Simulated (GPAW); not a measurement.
# Magnetic state of Co2 on Au4 111 from several starts

Aim: find out whether Co2 on Au4 111 carries moments, and which collinear order costs least.

Method: PBE; plane waves with GPAW's PAW setups, scalar-relativistic, in GPAW 26.7.0.

### Step 1. The starting structure

The cell holds 6 atoms: 4 Au and 2 Co. Cell: a = 2.884 Å, b = 2.884 Å, c = 22.555 Å, α = 90.0°, β = 90.0°, γ = 120.0°. ideal sites on the substrate's mesh, layer spacings from atomic volumes, unrelaxed, 12 A of vacuum. Vacuum lies along c.

### Step 2. Run 1 (ferro ++)

Parallel moments need no larger cell; this start tests for a ferromagnetic state only.

The input, order1.py:

```python
import json
import numpy as np
from ase import Atoms
from ase.parallel import paropen, parprint
from gpaw import GPAW

atoms = Atoms(['Au', 'Au', 'Au', 'Au', 'Co', 'Co'],
    cell=[[2.883581, 0.0, 0.0],
         [-1.441791, 2.497255, 0.0],
         [0.0, 0.0, 22.5554]],
    scaled_positions=[[0.0, 0.0, 0.266011],
         [0.333333, 0.666667, 0.37043],
         [0.666667, 0.333333, 0.47485],
         [0.0, 0.0, 0.579269],
         [0.333333, 0.666667, 0.665648],
         [0.666667, 0.333333, 0.733989]],
    pbc=True,
    magmoms=[0.0, 0.0, 0.0, 0.0, 1.8, 1.8])
atoms.calc = GPAW(mode={'name': 'pw', 'ecut': 450},
    xc='PBE',
    kpts={'size': (18, 18, 1), 'gamma': True},
    occupations={'name': 'fermi-dirac', 'width': 0.05},
    convergence={'density': 1e-05, 'energy': 1e-05},
    maxiter=250,
    mixer={'name': 'pulay', 'beta': 0.03, 'nmaxold': 8, 'weight': 100},
    symmetry={'tolerance': 1e-4},
    txt='order1.txt')
e = atoms.get_potential_energy(force_consistent=True)
res = {'free_energy': e, 'energy_sigma0': atoms.get_potential_energy(), 'fermi_energy': atoms.calc.get_fermi_level()}
res['moments'] = atoms.get_magnetic_moments().tolist()
res['total'] = atoms.get_magnetic_moment()
parprint('site moments (muB):', np.round(res['moments'], 3))
parprint(f"total moment: {res['total']:.3f} muB")
parprint(f'free energy: {e:.6f} eV')
atoms.calc.write('order1.gpw')
with paropen('results.json', 'w') as f:
    json.dump(res, f)
```

The run is started by

```bash
$ OMP_NUM_THREADS=1 mpirun -n 4 gpaw python order1.py > order1.log
```

Numbers of over 12 decimals in the logs are rounded to 6 here.

The log of the run:

```text
site moments (muB): [ 0.008  0.006 -0.003  0.018  1.867  1.974]
total moment: 3.872 muB
free energy: -26.472660 eV

--- order1.txt ---
Input parameters:
  mode=PW(ecut=450),
  convergence={'density': 1e-05, 'energy': 1e-05},
  kpts=MonkhorstPack(size=(18, 18, 1), gamma=True),
  maxiter=250,
  mixer=Pulay(name='pulay', nmaxold=8, beta=0.03, weight=100, sigma=0.015, g_ss=None),
  occupations=Occupations(name='fermi-dirac', width=0.05),
  symmetry=Symmetry(tolerance=0.0001),
  xc=XC(name='PBE')

Diagonalizing LCAO Hamiltonian
Converting LCAO to pw mode

           Co
        Co

       Au

           Au

        Au

       Au

Atoms  # Å, Bohr magnetons
|   | symbol |         x |        y |         z |    initial magnetic moments |
|---|--------|-----------|----------|-----------|-----------------------------|
| 0 |     Au |  0.000000 | 0.000000 |  5.999985 | ( 0.0000,  0.0000,  0.0000) |
| 1 |     Au | -0.000002 | 1.664837 |  8.355197 | ( 0.0000,  0.0000,  0.0000) |
| 2 |     Au |  1.441792 | 0.832418 | 10.710432 | ( 0.0000,  0.0000,  0.0000) |
| 3 |     Au |  0.000000 | 0.000000 | 13.065644 | ( 0.0000,  0.0000,  0.0000) |
| 4 |     Co | -0.000002 | 1.664837 | 15.013957 | ( 0.0000,  0.0000,  1.8000) |
| 5 |     Co |  1.441792 | 0.832418 | 16.555415 | ( 0.0000,  0.0000,  1.8000) |

Unit cell  # Å
| periodic |         x |        y |         z |   lengths |     angles |
|----------|-----------|----------|-----------|-----------|------------|
|      yes |  2.883581 | 0.000000 |  0.000000 |  2.883581 |  90.000000 |
|      yes | -1.441791 | 2.497255 |  0.000000 |  2.883582 |  90.000000 |
|      yes |  0.000000 | 0.000000 | 22.555400 | 22.555400 | 120.000003 |

Number of symmetries: 6

BZ-sampling:
  Number of BZ points: 324
  Number of IBZ points: 37

  Monkhorst-Pack size: [18, 18, 1]
  Monkhorst-Pack shift: [0.027778, 0.027778, 0.0]

K-points  # in reciprocal-cell coordinates
|     |                                coordinates |     weight |
|-----|--------------------------------------------|------------|
|   0 | ( -0.00000000,  -0.00000000,   0.00000000) | 0.00308642 |
|   1 | (  0.05555556,  -0.00000000,   0.00000000) | 0.01851852 |
|   2 | (  0.11111111,  -0.05555556,   0.00000000) | 0.01851852 |
|   3 | (  0.11111111,  -0.00000000,   0.00000000) | 0.01851852 |
|   4 | (  0.16666667,  -0.05555556,   0.00000000) | 0.03703704 |
|   5 | (  0.16666667,  -0.00000000,   0.00000000) | 0.01851852 |
|   6 | (  0.22222222,  -0.11111111,   0.00000000) | 0.01851852 |
|   7 | (  0.22222222,  -0.05555556,   0.00000000) | 0.03703704 |
|   8 | (  0.22222222,  -0.00000000,   0.00000000) | 0.01851852 |
|   9 | (  0.27777778,  -0.11111111,   0.00000000) | 0.03703704 |
| ... |                                            |            |
|  36 | (  0.50000000,   0.50000000,   0.00000000) | 0.00925926 |

Plane wave coefficients: 3567
Cutoff: 450.000000 eV

Spin-components: 2 (collinear spins)
Bands:           44
Projectors:      36
Spin-degeneracy: 1
Datatype:        complex128

Parallelization:
  kpt:    4
  domain: 1
  band:   1

Density:
  Valence electrons: 62.0
  Components: 2
  Grid points: [ 15  15 112]
  Charge: 0.0  # |e|

Potential:
  Grid points: [ 15  15 112]

species:
  Au:
    name:    Gold
    Z:       79.0
    valence: 11
    core:    68
    charge:  0.0  # [|e|]
    compensation charges:
      type: gauss
      rc: 0.42  # [Å]
      lmax: 2
    cutoffs:
      filter: 2.33  # [Å]
      core: 2.81  # [Å]
    projectors
    | kind |    occ | energy [eV] | rcut [Å] |
    |------|--------|-------------|----------|
    |   6s |  1.000 |      -5.728 |    1.323 |
    |   6p |  0.000 |      -0.775 |    1.323 |
    |   5d | 10.000 |      -6.891 |    1.323 |
    |    s |        |      21.484 |    1.323 |
    |    p |        |      26.436 |    1.323 |
    |    d |        |      20.321 |    1.323 |

    Using partial waves for Au as LCAO basis

  Co:
    name:    Cobalt
    Z:       27.0
    valence: 9
    core:    18
    charge:  0.0  # [|e|]
    compensation charges:
      type: gauss
      rc: 0.32  # [Å]
      lmax: 2
    cutoffs:
      filter: 1.87  # [Å]
      core: 2.55  # [Å]
    projectors
    | kind |    occ | energy [eV] | rcut [Å] |
    |------|--------|-------------|----------|
    |   4s |  2.000 |      -5.469 |    1.005 |
    |   4p |  0.000 |      -1.277 |    1.058 |
    |   3d |  7.000 |      -8.205 |    1.005 |
    |    s |        |      21.742 |    1.005 |
    |    p |        |      25.934 |    1.058 |
    |    d |        |      19.007 |    1.005 |

    Using partial waves for Co as LCAO basis

Reference energy: -2142198.504249  # eV

eigensolver:
  PPCG
  Converge bands: occupied
  niter=2

density mixing:
  Pulay-Mixer
  Linear mixing parameters: 0.03
  Old densities: 8
  Fourier metric: weight=100, sigma=0.015

occupation numbers:
  Fermi-Dirac:
    width: 0.0500  # eV

poisson solver:
  ecut: 3600.000000  # eV

xc functional:
  name: PBE with 2 nearest neighbor stencil

convergence criteria:
- Maximum integral of absolute [dens]ity change: 1e-05 electrons / valence electron
- Maximum [total energy] change in last 3 cyles: 1e-05 eV / valence electron
- Maximum integral of absolute [eigenst]ate change: 4e-08 eV^2 / valence electron
maximum number of iterations: 250

SCF iterations
|iter     |      energy | eigst |  dens |  magmom |
|---------|-------------|-------|-------|---------|
|iter:   1|       0s |  -47.276353 | +0.10 |       |  +3.6026|
|iter:   2|       5s |  -56.598420 | -0.15 | -0.58 |  +3.5023|
|iter:   3|      10s |  -28.728258 | -0.94 | -0.59 |  +3.4873|
|iter:   4|      15s |  -27.981297 | -2.31 | -0.99 |  +3.4816|
|iter:   5|      20s |  -27.241578 | -1.99 | -1.10 |  +3.4767|
|iter:   6|      25s |  -26.828288 | -2.05 | -1.17 |  +3.4680|
|iter:   7|      30s |  -26.596398 | -1.93 | -1.24 |  +3.4949|
|iter:   8|      35s |  -26.515246 | -1.90 | -1.38 |  +3.4902|
|iter:   9|      40s |  -26.489528 | -2.89 | -1.45 |  +3.5020|
|iter:  10|      45s |  -26.401742 | -2.45 | -1.48 |  +3.5513|
[... 27 iterations left out ...]
|iter:  38|     180s |  -26.453307c| -7.22 | -4.19 |  +3.8722|
|iter:  39|     185s |  -26.453312c| -7.72c| -4.47 |  +3.8724|
|iter:  40|     188s |  -26.453312c| -8.75c| -4.54 |  +3.8724|
|iter:  41|     190s |  -26.453311c| -8.08c| -4.55 |  +3.8722|
|iter:  42|     192s |  -26.453311c| -8.25c| -4.65 |  +3.8720|
|iter:  43|     195s |  -26.453310c| -8.31c| -4.76 |  +3.8719|
|iter:  44|     197s |  -26.453310c| -8.66c| -4.81 |  +3.8718|
|iter:  45|     199s |  -26.453311c| -8.50c| -4.85 |  +3.8718|
|iter:  46|     202s |  -26.453311c| -8.43c| -4.96 |  +3.8718|
|iter:  47|     204s |  -26.453311c| -8.84c| -5.14c|  +3.8717|

Converged in 47 steps
Energy contributions relative to reference atoms: (reference = -2142198.504249)

Energy contributions:
  Kinetic:           2.695868
  Coulomb:          -3.641814
  Zero:              1.041181
  External:          0.000000
  Xc:              -26.529198
  Entropy:          -0.038696
  Spinorbit:         0.000000
  ----------------------------
  Free energy:     -26.472660
  Extrapolated:    -26.453311

dipole moment: (-9.801207, -17.181320, 0.090750)  # |e|*Ang

Total magnetic moment: (0.000000, 0.000000, 3.871739)

Local magnetic moments
|        x |        y |         z |
|----------|----------|-----------|
| 0.000000 | 0.000000 |  0.007718 |  # Au   0
| 0.000000 | 0.000000 |  0.005740 |  # Au   1
| 0.000000 | 0.000000 | -0.002934 |  # Au   2
| 0.000000 | 0.000000 |  0.017535 |  # Au   3
| 0.000000 | 0.000000 |  1.866759 |  # Co   4
| 0.000000 | 0.000000 |  1.974462 |  # Co   5

Fermi level: 3.625
Eigenvalues  # (at kpt = [-0.000, -0.000, 0.000])
| band index |      eig [eV] | occ [0-1] |      eig [eV] | occ [0-1] |
|------------|---------------|-----------|---------------|-----------|
|          0 |        -6.081 |     1.000 |        -6.071 |     1.000 |
|        ... |               |           |               |           |
|         26 |         1.036 |     1.000 |         1.915 |     1.000 |
|         27 |         1.325 |     1.000 |         2.065 |     1.000 |
|         28 |         1.433 |     1.000 |         2.187 |     1.000 |
|         29 |         1.555 |     1.000 |         2.187 |     1.000 |
|         30 |         1.555 |     1.000 |         3.275 |     0.999 |
|         31 |         1.767 |     1.000 |         3.563 |     0.776 |
|         32 |         1.767 |     1.000 |         3.886 |     0.005 |
|         33 |         2.646 |     1.000 |         3.886 |     0.005 |
|         34 |         2.646 |     1.000 |         4.387 |     0.000 |
|         35 |         3.179 |     1.000 |         4.387 |     0.000 |
|         36 |         4.793 |     0.000 |         5.192 |     0.000 |
|         37 |         8.016 |     0.000 |         8.041 |     0.000 |
|         38 |         8.290 |     0.000 |         8.368 |     0.000 |
|         39 |         9.852 |     0.000 |         9.882 |     0.000 |
|         40 |        10.526 |     0.000 |        10.640 |     0.000 |
|         41 |        13.164 |     0.000 |        13.209 |     0.000 |
|        ... |               |           |               |           |
|         43 |        16.729 |     0.000 |        16.794 |     0.000 |

No gap
No difference between direct/indirect transitions
```

The job ended after 3.6 min (4 MPI ranks of Arm Neoverse V1, shared host; peak memory 1 GiB; 14 min of CPU time).

Spin moment in the augmentation sphere by atom:

```
atom  spin moment in the augmentation sphere (μB)
 Au1                                         0.01
 Au2                                         0.01
 Au3                                         0.00
 Au4                                         0.02
 Co5                                         1.87
 Co6                                         1.97
```

This step gave:

* magnetization: 3.872 μB
* final state: ferromagnetic

After 47 cycles the largest moment stands at 1.97 μB.

### Step 3. Order 2, typed as antiferro +-

An opposed order shows whether the pairs that it reverses prefer unlike signs.

order2.py is the script of step 2 with these lines changed:

```diff
@@ -17,3 +17,3 @@
     pbc=True,
-    magmoms=[0.0, 0.0, 0.0, 0.0, 1.8, 1.8])
+    magmoms=[0.0, 0.0, 0.0, 0.0, 1.8, -1.8])
 atoms.calc = GPAW(mode={'name': 'pw', 'ecut': 450},
@@ -26,3 +26,3 @@
     symmetry={'tolerance': 1e-4},
-    txt='order1.txt')
+    txt='order2.txt')
 e = atoms.get_potential_energy(force_consistent=True)
@@ -34,3 +34,3 @@
 parprint(f'free energy: {e:.6f} eV')
-atoms.calc.write('order1.gpw')
+atoms.calc.write('order2.gpw')
 with paropen('results.json', 'w') as f:
```

The run is started by

```bash
$ OMP_NUM_THREADS=1 mpirun -n 4 gpaw python order2.py > order2.log
```

The log of the run:

```text
gpaw.KohnShamConvergenceError

--- order2.txt ---
Input parameters:
  mode=PW(ecut=450),
  convergence={'density': 1e-05, 'energy': 1e-05},
  kpts=MonkhorstPack(size=(18, 18, 1), gamma=True),
  maxiter=250,
  mixer=Pulay(name='pulay', nmaxold=8, beta=0.03, weight=100, sigma=0.015, g_ss=None),
  occupations=Occupations(name='fermi-dirac', width=0.05),
  symmetry=Symmetry(tolerance=0.0001),
  xc=XC(name='PBE')

Diagonalizing LCAO Hamiltonian
Converting LCAO to pw mode

           Co
        Co

       Au

           Au

        Au

       Au

Atoms  # Å, Bohr magnetons
|   | symbol |         x |        y |         z |    initial magnetic moments |
|---|--------|-----------|----------|-----------|-----------------------------|
| 0 |     Au |  0.000000 | 0.000000 |  5.999985 | ( 0.0000,  0.0000,  0.0000) |
| 1 |     Au | -0.000002 | 1.664837 |  8.355197 | ( 0.0000,  0.0000,  0.0000) |
| 2 |     Au |  1.441792 | 0.832418 | 10.710432 | ( 0.0000,  0.0000,  0.0000) |
| 3 |     Au |  0.000000 | 0.000000 | 13.065644 | ( 0.0000,  0.0000,  0.0000) |
| 4 |     Co | -0.000002 | 1.664837 | 15.013957 | ( 0.0000,  0.0000,  1.8000) |
| 5 |     Co |  1.441792 | 0.832418 | 16.555415 | ( 0.0000,  0.0000, -1.8000) |

Number of symmetries: 6

BZ-sampling:
  Number of BZ points: 324
  Number of IBZ points: 37

  Monkhorst-Pack size: [18, 18, 1]
  Monkhorst-Pack shift: [0.027778, 0.027778, 0.0]

Plane wave coefficients: 3567
Cutoff: 450.000000 eV

Spin-components: 2 (collinear spins)
Bands:           42
Projectors:      36
Spin-degeneracy: 1
Datatype:        complex128

Parallelization:
  kpt:    4
  domain: 1
  band:   1

Density:
  Valence electrons: 62.0
  Components: 2
  Grid points: [ 15  15 112]
  Charge: 0.0  # |e|

Potential:
  Grid points: [ 15  15 112]

[... setups left out ...]
Reference energy: -2142198.504249  # eV

convergence criteria:
- Maximum integral of absolute [dens]ity change: 1e-05 electrons / valence electron
- Maximum [total energy] change in last 3 cyles: 1e-05 eV / valence electron
- Maximum integral of absolute [eigenst]ate change: 4e-08 eV^2 / valence electron
maximum number of iterations: 250

SCF iterations
|iter     |      energy | eigst |  dens |  magmom |
|---------|-------------|-------|-------|---------|
|iter:   1|       0s |  -47.317811 | +0.10 |       |  -0.0000|
|iter:   2|       4s |  -56.679269 | +0.05 | -0.58 |  -0.0002|
|iter:   3|       9s |  -28.200890 | -0.83 | -0.62 |  +0.0021|
|iter:   4|      14s |  -27.485043 | -2.32 | -0.97 |  +0.0096|
|iter:   5|      19s |  -26.622498 | -1.84 | -1.05 |  -0.0125|
|iter:   6|      23s |  -26.255310 | -2.20 | -1.12 |  -0.0243|
[...]
[... 230 iterations left out ...]
[...]
|iter: 247|    1147s |  -25.657658 | -2.88 | -2.24 |  +0.0690|
|iter: 248|    1151s |  -25.721882 | -2.57 | -2.21 |  -0.6367|
|iter: 249|    1156s |  -26.094863 | -1.82 | -2.20 |  -2.2343|
|iter: 250|    1161s |  -25.529233 | -1.18 | -1.38 |  +1.1515|
```

It took 20 min on 4 MPI ranks; peak memory 1 GiB.

No converged result was reached; the numbers in the log don't describe the system.

A smaller mixing step or another start is the usual next try.

### Step 4. Start 3: no spin polarisation

A run without seeds gives the energy of the state without moments.

nospin.py is the script of step 3 with these lines changed:

```diff
@@ -16,4 +16,3 @@
          [0.666667, 0.333333, 0.733989]],
-    pbc=True,
-    magmoms=[0.0, 0.0, 0.0, 0.0, 1.8, -1.8])
+    pbc=True)
 atoms.calc = GPAW(mode={'name': 'pw', 'ecut': 450},
@@ -26,11 +25,7 @@
     symmetry={'tolerance': 1e-4},
-    txt='order2.txt')
+    txt='nospin.txt')
 e = atoms.get_potential_energy(force_consistent=True)
 res = {'free_energy': e, 'energy_sigma0': atoms.get_potential_energy(), 'fermi_energy': atoms.calc.get_fermi_level()}
-res['moments'] = atoms.get_magnetic_moments().tolist()
-res['total'] = atoms.get_magnetic_moment()
-parprint('site moments (muB):', np.round(res['moments'], 3))
-parprint(f"total moment: {res['total']:.3f} muB")
 parprint(f'free energy: {e:.6f} eV')
-atoms.calc.write('order2.gpw')
+atoms.calc.write('nospin.gpw')
 with paropen('results.json', 'w') as f:
```

The run is started by

```bash
$ OMP_NUM_THREADS=1 mpirun -n 4 gpaw python nospin.py > nospin.log
```

The log of the run:

```text
free energy: -25.578947 eV

--- nospin.txt ---
Input parameters:
  mode=PW(ecut=450),
  convergence={'density': 1e-05, 'energy': 1e-05},
  kpts=MonkhorstPack(size=(18, 18, 1), gamma=True),
  maxiter=250,
  mixer=Pulay(name='pulay', nmaxold=8, beta=0.03, weight=100, sigma=0.015, g_ss=None),
  occupations=Occupations(name='fermi-dirac', width=0.05),
  symmetry=Symmetry(tolerance=0.0001),
  xc=XC(name='PBE')

[...]
|          0 |        -6.136 |     2.000 |
|        ... |               |           |
|         26 |         1.643 |     2.000 |
|         27 |         1.793 |     2.000 |
|         28 |         1.793 |     2.000 |
|         29 |         1.812 |     2.000 |
[...]
|         38 |         8.295 |     0.000 |
|         39 |         9.826 |     0.000 |
|         40 |        10.577 |     0.000 |
|         41 |        13.173 |     0.000 |

No gap
No difference between direct/indirect transitions

[key lines of the parts left out:]
Free energy:     -25.578947
Converged in 37 steps
dipole moment: (-9.811647, -17.173155, 0.063818)  # |e|*Ang
Fermi level: 3.472
```

Run time: 86 s. Hardware: 4 MPI ranks; peak memory 0.87 GiB.

Numbers from this step:

```yaml
final_state: non-magnetic (no spin polarisation)
```

It lies 447 meV a seeded atom over the first start.

### Step 5. Energies of the orders

These are free energies at a smearing of 0.05 eV, so its entropy term is in the differences. They are divided by the number of seeded atoms, so that cells of unlike size compare.

Orders:

```
               start    final state  typed order kept  energy over the lowest (meV a seeded atom)  largest site moment (μB)  net moment (μB a primitive cell)  mesh matched  CPU time (s)
            ferro ++  ferromagnetic               yes                                           0                     1.974                             3.872           yes         854.4
no spin polarisation   non-magnetic                 -                                       446.9                         0                                 0           yes         343.9
```

### Step 6. What came out

- lower run: with moments
- largest site moment: 1.97 μB
- next state: non-magnetic, 447 meV a seeded atom higher
- energy gained by spin polarisation: 447 meV a seeded atom

No opposed order could be compared. The parallel start holds moments up to 1.97 μB. 1 start gave no converged result and is missing from the ranking; a lower order may hide there. No antiferromagnetic order was obtained, so the session says nothing on how the moments order.

[Logs and program files are shortened in this print: banners, set-up blocks, solver, clock and traceback lines can be left out without a mark of their own.]

[Logs are printed without paths, hosts, clocks, repeated set-up lines and the standing remarks that a program may print on its own settings, such as how far it seeks lower states.]

[Hosts, paths, dates, database ids (printed as entryN), source tags and the programs' standing remarks are cut or masked in the printed files.]

[Where a cell is said to come from a database of computed structures, the database is the Materials Project.]
